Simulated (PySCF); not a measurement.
A structure optimised at ωB97X-D3(BJ)/def2-SVP, used in a PySCF frequency run:

```xyz
6

Zn     0.0000     0.0000    -0.0590
Br     0.0000     0.0000    -2.3061
Ge     0.0000     0.0000     2.3087
H      1.2413     0.7167     2.8682
H     -1.2413     0.7167     2.8682
H      0.0000    -1.4333     2.8682
```

Q: Write its SMILES, formula and point group.

A: [GeH3][Zn][Br], BrGeH₃Zn, C3v

Q: What are its rotational constants (standard atomic weights)?

A: 81.348, 0.60191, 0.60191 GHz
